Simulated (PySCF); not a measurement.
Gas-phase reaction: Sn₂O₂ + 2 H₂ ⇌ 2 SnH₂ + O₂

Method: PySCF energies plus ideal-gas RRHO corrections (1 bar). † marks an energy on the PBE0/def2-TZVP geometry and frequencies. MP2 and CCSD(T) freeze the core. Open shells (unrestricted): O₂ (multiplicity 3); the rest are closed-shell singlets. Sn: scalar-relativistic def2 core potential, no spin-orbit coupling. Sn₂O₂, SnH₂: computed as isolated molecules; such fragments, hydroxides, amides, oligomers or adducts are transient or little studied in the gas. MP2 isn't extrapolated to the basis-set limit; its ΔH°(298 K) is 679.9 kJ in def2-SVP and 787.1 kJ in def2-TZVPP. CCSD(T) isn't extrapolated to the basis-set limit; its ΔH°(298 K) is 615.1 kJ in def2-SVP and 705.3 kJ in def2-TZVPP. The harmonic model lacks anharmonicity and excited electronic states, which grow with temperature; levels with a mode under 35 cm⁻¹ are left out. Warning, large T1 diagnostic: Sn₂O₂ (CCSD(T)/def2-TZVPP†).

ΔH° and ΔS° at 298 K: BLYP/def2-TZVP† 675 kJ, 89 J/K; CCSD(T)/def2-SVP† 615 kJ, 89 J/K; CCSD(T)/def2-TZVPP† 705 kJ, 89 J/K; MP2/def2-TZVPP† 787 kJ, 89 J/K.

Task: With the heat capacities included, give log10 K (1 bar) at 600, 800, 1000, 1600, 2000 K from BLYP/def2-TZVP†, CCSD(T)/def2-SVP†, CCSD(T)/def2-TZVPP†, MP2/def2-TZVPP†.

Result: 
| T (K) | BLYP/def2-TZVP† | CCSD(T)/def2-SVP† | CCSD(T)/def2-TZVPP† | MP2/def2-TZVPP† |
|---|---|---|---|---|
| 600 | -54.4 | -49.1 | -57.0 | -64.1 |
| 800 | -39.8 | -35.9 | -41.8 | -47.1 |
| 1000 | -31.2 | -28.0 | -32.7 | -37.0 |
| 1600 | -18.1 | -16.2 | -19.1 | -21.8 |
| 2000 | -13.8 | -12.2 | -14.6 | -16.7 |
